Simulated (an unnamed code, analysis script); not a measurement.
# CrPdO2: E(q) by the generalised Bloch theorem, part 2 of 2

Spirals are solved in the crystal's own cell at each q. What do they say of the order in CrPdO2?

unnamed code; PBEsol with U = 3.5 eV on Cr d (ortho-atomic projectors), PAW set soft_1 (files made for PBE).

So far. Step 2 (Two spin channels first): The run ends ferromagnetic, with a net moment of 2.86 μB a cell. With one Cr atom carrying the moment, parallel order of its images is forced by the cell, not found. Step 3 (The same state on a denser mesh): The run ends ferromagnetic, with a net moment of 2.93 μB a cell, against 2.86 μB on the first mesh.

### 4. q = (0, 0, 0)

Level of this step: unnamed-code DFT, spin spiral by the generalised Bloch theorem, no spin-orbit coupling; PBEsol+U, PAW set soft_1; PAW set soft_1 (unnamed code).

The reference is the same input at q = 0, so that basis and exchange-correlation form match those at other q. Every q is chosen so that q/2 is a mesh vector: every spiral then samples the k-points of q = 0, and much mesh noise cancels.

Input file input.yaml:

```yaml
crystal:
  lattice:
    - [1.4720562901, 0.8498920953, 6.0193976397]
    - [-1.4720562901, 0.8498920953, 6.0193976397]
    - [0.0, -1.6997841907, 6.0193976397]
  atoms:
    - { symbol: Cr, position: [0.5, 0.5, 0.5], spin: 2.45, spin_axis: [1.0, 0.0, 0.0] }
    - { symbol: Pd, position: [0.0, 0.0, 0.0] }
    - { symbol: O, position: [0.88867409, 0.88867409, 0.88867409] }
    - { symbol: O, position: [0.11132591, 0.11132591, 0.11132591] }
kpoints:
  mp_grid: { grid: [12, 12, 12] }
hamiltonian:
  xc: pbesol
  hubbard:
    projectors: ortho-atomic
    sites: [{ species: Cr, l: d, u_eff: 3.5 }]
  pseudopotentials: { kind: paw, paw: { folder: soft_1 }, xc_functional: pbe }
scf:
  occupations: { method: fermi_dirac, width: 0.05 }
  max_iter: 120
  convergence: { dr2_threshold: 1.0e-08 }
basis:
  ecutwfc: 420.0
magnetization:
  noncollinear: true
  spin_spiral: { q: [0.0, 0.0, 0.0] }
checkpoint:
  read: start
```

Run with:

```console
$ dft run input.yaml --threads 4 --pin off --max-ram 11264MiB --backend cpu --events-out ev --progress --plain --runs-dir out
```

Numbers of over 12 decimals in the logs are rounded to 6 here.

What it wrote:

```text
Warning: magnetization.spin_spiral: disabling space-group detection — beside a Hubbard shell, its report or a lock it is not worked out which of the operations that keep the spiral keep those too, and one that does not would average them into another order's, and files of the run's orbitals state none, so no spatial operation reduces the k-mesh or symmetrises the density; of a planar spiral with no Hubbard correction or report and no files of its own orbitals, on a mesh that holds points beside their negatives, k and −k, whose spinors are each other's conjugates with the components exchanged, are solved as one point, and the moment along z is held at nought; [rest of the remark cut]
Warning: checkpoint.read: spin treatment differs: saved collinear, current noncollinear; the saved charge density seeds this run and the saved magnetisation is carried along the axis that this deck's starting moments share; the saved density holds an absolute magnetisation of 3.2e0 μB; saved orbitals are not carried; the saved PAW projector densities are carried along that axis; the saved DFT+U occupations are carried along that axis
Warning: checkpoint.read: magnetization.spin_spiral differs: saved none, current q = [0, 0, 0]; the saved state is no spin spiral's: the SCF starts from none of its orbitals and from its density, each atom's moment turned about z as a whole to its place on this deck's spiral. A spiral's own state at q: [0, 0, 0] serves better
[...]
Crystal: 4 atoms, lattice volume = 45.185 Å³
Basis set: ecut = 420 eV, 885 PW (Γ), FFT grids on a1−a2, a2, −a2+a3
Bands: 54, of which v1, the nominal top of the filled ones, is band 44 counted from 1 (43 counted from 0)
Symmetry: 1 space group operations
k-points: 1728
Spin spiral: q = (0, 0, 0) of the reciprocal vectors; moments are told in the frame that turns with it, a site's in that at the site
[...]
SCF iter   1: F=—  HF=-11375.821780 eV  |F-HF|=—  |Δ(HF+E_count)|=         —  Δρ=2.35e-3  dr2=2.75e-5  dr2_m=5.72e-4  ethr=8.73e-8  |M|=2.89e0 ∫|m|=3.21e0 μB  |m|>n=0.0e0 m-floor=0.0e0 τ_xc=4.4e-15 mc-row=0.0e0  β_m=0.30  ⟨swp⟩=3.0  Hψ=524085  notcnv=0
[...]
spin=Noncollinear: Kerker preconditioning applied to the charge; magnetization (m_x, m_y, m_z) channels mix plain (no charge-response kernel on spin).
SCF iter   2: F=—  HF=-11375.821882 eV  |F-HF|=—  |Δ(HF+E_count)|=   1.02e-4  Δρ=1.90e-3  dr2=1.07e-5  dr2_m=3.75e-4  ethr=6.24e-8  |M|=2.89e0 ∫|m|=3.21e0 μB  |m|>n=0.0e0 m-floor=0.0e0 τ_xc=5.0e-8 mc-row=0.0e0  β_m=0.55  ⟨swp⟩=2.0  Hψ=155581  notcnv=0
[...]
SCF iter   8: F=-11375.822073 eV  HF=-11375.822073 eV  |F-HF|=1.86e-10  |Δ(HF+E_count)|=   3.02e-9  Δρ=1.34e-6  dr2=8.53e-10  dr2_m=1.85e-10  ethr=2.27e-11  |M|=2.88e0 ∫|m|=3.23e0 μB  |m|>n=0.0e0 m-floor=0.0e0 τ_xc=4.0e-9 mc-row=0.0e0  ⟨swp⟩=1.1  Hψ=231912  notcnv=0
SCF 1 converged in 8 iterations: F = -11375.822073 eV  dr2 = 8.53e-10
[...]
SCF converged after 8 iterations
Magnetization: |M| = 2.8798 μB,  M = (+2.8798, +0.0000, -0.0000) μB
Absolute magnetization: 3.2264 μB (∫|m|, with the PAW one-centre terms)
  site 0: m = (+2.4450, +0.0000, -0.0000) μB, |m| = 2.4450 μB  (R = 0.81 Å)
  site 1: m = (-0.0562, -0.0000, -0.0000) μB, |m| = 0.0562 μB  (R = 0.83 Å)
  site 2: m = (-0.0408, -0.0000, -0.0000) μB, |m| = 0.0408 μB  (R = 0.81 Å)
  site 3: m = (-0.0408, -0.0000, -0.0000) μB, |m| = 0.0408 μB  (R = 0.81 Å)
Free energy (F): -11375.822073 eV
[...]
Internal energy: -11375.815462 eV  (E = F + TS)
E sigma→0 (E₀):  -11375.818767 eV
Entropy (-TS):   -0.006611 eV (-1.653 meV/atom)
Fermi energy:    13.425160 eV
[...]
```

It took 5.7 min on 4 threads of Arm Neoverse V1, shared host; peak memory 8.1 GiB; 23 min of CPU time.

The largest moment is 2.44 μB, against 2.45 μB in the collinear run.

### 5. q = (0.333, 0.333, 0.333)

Only q changes. The cell stays that of the crystal, since the generalised Bloch theorem carries the rotation from cell to cell.

input.yaml, as its differences from that of step 4:

```diff
@@ -26,3 +26,3 @@
   noncollinear: true
-  spin_spiral: { q: [0.0, 0.0, 0.0] }
+  spin_spiral: { q: [0.33333333, 0.33333333, 0.33333333] }
 checkpoint:
```

What it wrote:

```text
[...]
Crystal: 4 atoms, lattice volume = 45.185 Å³
Basis set: ecut = 420 eV, 885 PW (Γ), FFT grids on a1−a2, a2, −a2+a3
Bands: 54, of which v1, the nominal top of the filled ones, is band 44 counted from 1 (43 counted from 0)
Symmetry: 1 space group operations
k-points: 1728
[...]
SCF iter   1: F=—  HF=-11375.816539 eV  |F-HF|=—  |Δ(HF+E_count)|=         —  Δρ=3.53e-3  dr2=9.42e-5  dr2_m=1.63e-3  ethr=1.03e-7  |M|=2.87e0 ∫|m|=3.20e0 μB  |m|>n=0.0e0 m-floor=0.0e0 τ_xc=7.9e-2 mc-row=0.0e0  β_m=0.30  ⟨swp⟩=3.0  Hψ=545161  notcnv=0
eigensolver tolerance schedule calibrated: the retry pair's looser diagonalisation under-reported the residual by θ = 0.52 (0.12/decade); ethr = c·dr2/N_el runs at the constant in force after the calibration composes with the one it found (an armed cap, an earlier calibration), c = 7.5e-2
[...]
SCF iter   2: F=—  HF=-11375.818349 eV  |F-HF|=—  |Δ(HF+E_count)|=   1.81e-3  Δρ=2.78e-3  dr2=2.99e-5  dr2_m=1.01e-3  ethr=1.03e-7  |M|=2.87e0 ∫|m|=3.20e0 μB  |m|>n=0.0e0 m-floor=0.0e0 τ_xc=5.6e-2 mc-row=0.0e0  β_m=0.63  ⟨swp⟩=2.0  Hψ=162428  notcnv=0
[...]
SCF iter   8: F=-11375.820598 eV  HF=-11375.820598 eV  |F-HF|=3.50e-9  |Δ(HF+E_count)|=   2.32e-9  Δρ=2.71e-6  dr2=4.59e-9  dr2_m=8.40e-10  ethr=1.70e-11  |M|=2.86e0 ∫|m|=3.21e0 μB  |m|>n=0.0e0 m-floor=0.0e0 τ_xc=2.9e-3 mc-row=0.0e0  ⟨swp⟩=2.1  Hψ=176466  notcnv=0
SCF 1 converged in 8 iterations: F = -11375.820598 eV  dr2 = 4.59e-9
[...]
SCF converged after 8 iterations
Magnetization: |M| = 2.8563 μB,  M = (+2.8563, -0.0000, -0.0000) μB
Absolute magnetization: 3.2145 μB (∫|m|, with the PAW one-centre terms)
  site 0: m = (+2.4421, -0.0000, -0.0000) μB, |m| = 2.4421 μB  (R = 0.81 Å)
  site 1: m = (-0.0415, +0.0000, +0.0000) μB, |m| = 0.0415 μB  (R = 0.83 Å)
  site 2: m = (-0.0422, +0.0176, +0.0000) μB, |m| = 0.0457 μB  (R = 0.81 Å)
  site 3: m = (-0.0422, -0.0176, +0.0000) μB, |m| = 0.0457 μB  (R = 0.81 Å)
Free energy (F): -11375.820598 eV
[...]
Internal energy: -11375.812585 eV  (E = F + TS)
E sigma→0 (E₀):  -11375.816592 eV
Entropy (-TS):   -0.008014 eV (-2.003 meV/atom)
Fermi energy:    13.429514 eV
[...]
```

The job ended after 6 min (4 threads; peak memory 8.3 GiB).

The energy of the cell lies 1.47 meV above that at q = 0, and the largest moment is 2.44 μB against 2.44 μB.

### 6. q = (0.5, -0.167, 0.167)

input.yaml, as its differences from that of step 5:

```diff
@@ -26,3 +26,3 @@
   noncollinear: true
-  spin_spiral: { q: [0.33333333, 0.33333333, 0.33333333] }
+  spin_spiral: { q: [0.5, -0.16666667, 0.16666667] }
 checkpoint:
```

What it wrote:

```text
[...]
Crystal: 4 atoms, lattice volume = 45.185 Å³
Basis set: ecut = 420 eV, 885 PW (Γ), FFT grids on a1−a2, a2, −a2+a3
Bands: 54, of which v1, the nominal top of the filled ones, is band 44 counted from 1 (43 counted from 0)
Symmetry: 1 space group operations
k-points: 1728
[...]
site 1: m = (-0.0000, -0.0000, +0.0000) μB, |m| = 0.0000 μB  (R = 0.83 Å)
  site 2: m = (+0.0001, -0.0003, -0.0000) μB, |m| = 0.0003 μB  (R = 0.81 Å)
  site 3: m = (+0.0001, +0.0003, -0.0000) μB, |m| = 0.0003 μB  (R = 0.81 Å)
Free energy (F): -11375.819506 eV
[...]
Internal energy: -11375.809640 eV  (E = F + TS)
E sigma→0 (E₀):  -11375.814573 eV
Entropy (-TS):   -0.009866 eV (-2.467 meV/atom)
Fermi energy:    13.462131 eV
[...]
[key lines of the parts left out:]
SCF converged after 10 iterations
Magnetization: |M| = 2.5057 μB,  M = (+2.5057, +0.0000, +0.0000) μB
```

Elapsed: 7.1 min, on 4 threads; peak memory 8.9 GiB.

The energy of the cell lies 2.57 meV above that at q = 0, and the largest moment is 2.41 μB against 2.44 μB.

### 7. q = (0.5, 0.5, 0.5)

input.yaml, as its differences from that of step 6:

```diff
@@ -26,3 +26,3 @@
   noncollinear: true
-  spin_spiral: { q: [0.5, -0.16666667, 0.16666667] }
+  spin_spiral: { q: [0.5, 0.5, 0.5] }
 checkpoint:
```

What it wrote:

```text
[...]
Crystal: 4 atoms, lattice volume = 45.185 Å³
Basis set: ecut = 420 eV, 885 PW (Γ), FFT grids on a1−a2, a2, −a2+a3
Bands: 54, of which v1, the nominal top of the filled ones, is band 44 counted from 1 (43 counted from 0)
Symmetry: 1 space group operations
k-points: 1728
[...]
site 1: m = (-0.0000, -0.0000, +0.0000) μB, |m| = 0.0000 μB  (R = 0.83 Å)
  site 2: m = (-0.0404, +0.0232, -0.0000) μB, |m| = 0.0465 μB  (R = 0.81 Å)
  site 3: m = (-0.0404, -0.0232, -0.0000) μB, |m| = 0.0465 μB  (R = 0.81 Å)
Free energy (F): -11375.819650 eV
[...]
Internal energy: -11375.810374 eV  (E = F + TS)
E sigma→0 (E₀):  -11375.815012 eV
Entropy (-TS):   -0.009276 eV (-2.319 meV/atom)
Fermi energy:    13.431091 eV
[...]
[key lines of the parts left out:]
SCF converged after 9 iterations
Magnetization: |M| = 2.8679 μB,  M = (+2.8679, -0.0000, +0.0000) μB
```

The job ended after 6.6 min (4 threads; peak memory 8.4 GiB; 26 min of CPU time).

The energy of the cell lies 2.42 meV above that at q = 0, and the largest moment is 2.44 μB against 2.44 μB.

### 8. q = (0.833, 0.167, 0.5)

input.yaml, as its differences from that of step 7:

```diff
@@ -26,3 +26,3 @@
   noncollinear: true
-  spin_spiral: { q: [0.5, 0.5, 0.5] }
+  spin_spiral: { q: [0.83333333, 0.16666667, 0.5] }
 checkpoint:
```

What it wrote:

```text
[...]
Crystal: 4 atoms, lattice volume = 45.185 Å³
Basis set: ecut = 420 eV, 885 PW (Γ), FFT grids on a1−a2, a2, −a2+a3
Bands: 54, of which v1, the nominal top of the filled ones, is band 44 counted from 1 (43 counted from 0)
Symmetry: 1 space group operations
k-points: 1728
[...]
site 1: m = (-0.0000, -0.0000, -0.0000) μB, |m| = 0.0000 μB  (R = 0.83 Å)
  site 2: m = (-0.0003, +0.0001, -0.0000) μB, |m| = 0.0003 μB  (R = 0.81 Å)
  site 3: m = (-0.0003, -0.0001, -0.0000) μB, |m| = 0.0003 μB  (R = 0.81 Å)
Free energy (F): -11375.819506 eV
[...]
Internal energy: -11375.809640 eV  (E = F + TS)
E sigma→0 (E₀):  -11375.814573 eV
Entropy (-TS):   -0.009866 eV (-2.467 meV/atom)
Fermi energy:    13.462131 eV
[...]
[key lines of the parts left out:]
SCF converged after 10 iterations
Magnetization: |M| = 2.4579 μB,  M = (+2.4579, +0.0000, +0.0000) μB
```

It took 6.9 min on 4 threads; peak memory 8.9 GiB; 28 min of CPU time.

The energy of the cell lies 2.57 meV above that at q = 0, and the largest moment is 2.41 μB against 2.44 μB.

The other 2 runs of this kind were made alike; their results stand in the table below.

### 9. Side runs that gave no result

| changed | outcome |
| --- | --- |
| none (memory cap of the command) | refused or stopped by the program |

### 10. Analysis

```tsv
q (reciprocal lattice)	path length (1/Å)	E(q) − E(0) (meV a magnetic atom)	|m| Cr no. 1 (μB)
(0, 0, 0)	0.000	0.00	2.44
(0.333, 0.333, 0.333)	0.348	1.47	2.44
(0.5, 0.5, 0.5)	0.522	2.42	2.44
(0.667, 0.333, 0.5)	1.233	2.24	2.42
(0.833, 0.167, 0.5)	1.945	2.57	2.41
(0.5, -0.167, 0.167)	2.293	2.57	2.41
(0.5, 0, 0)	3.004	1.82	2.41
```

With one magnetic atom a cell, ħω(q) = 4 [E(q) − E(0)] / (M sin²θ) gives frozen-magnon energies, M being the cell's moment at q = 0.

4 [E(q) - E(0)] / (M sin^2 theta), M the cell's moment at q = 0. The magnon branches at the labelled points (meV):

```tsv
point	branch 1
Γ	0.0
T	3.4
0.57 of the way	3.6
L	2.5
```

### 11. What came out

```yaml
highest_frozen_magnon_on_the_path: 3.57 meV
lowest_point_of_the_path: q = 0
highest_point: 2.57 meV a magnetic atom
```

In words: No spiral that was run lies below the ferromagnetic state at q = 0, and winding the moments costs up to 2.57 meV a magnetic atom. The moments change by at most 2 % from their size at q = 0, so they are nearly rigid. Computed site moments are spin alone, inside a sphere; measured ones hold the orbital part and are lowered by fluctuations. Where the measured value is a saturation moment an atom, the cell's net moment is the closer match: 2.93 μB a magnetic atom. No spin model is given, since the shells that these points fix do not link the atoms in all directions. The 7 spiral runs took 46 min of wall time, added up. The state has partly filled levels, and there a U can create or enlarge moments. The mesh is modest for this system and can leave errors of some meV. Energies are free energies at a smearing of 0.05 eV, and with partly filled levels differences shift, at times strongly, as the smearing goes to zero.

Calculation against experiment:

| quantity | measured | PBEsol with U = 3.5 eV on Cr d (ortho-atomic projectors), PAW set soft_1 (files made for PBE) |
| --- | --- | --- |
| moment (Cr) (μB) | 2.2 | 2.45 (+11.2 %) |

Measured values from arxiv:1403.2804 (2014).

How well it matches: The moment is off by +11.2 %. No cell relaxation is part of this session.

[Logs and program files are shortened in this print: banners, set-up blocks, solver, clock and traceback lines can be left out without a mark of their own.]

[Logs are printed without paths, hosts, clocks, repeated set-up lines and the standing remarks that a program may print on its own settings, such as how far it seeks lower states.]

[Hosts, paths, dates, database ids (printed as entryN), source tags and the programs' standing remarks are cut or masked in the printed files.]
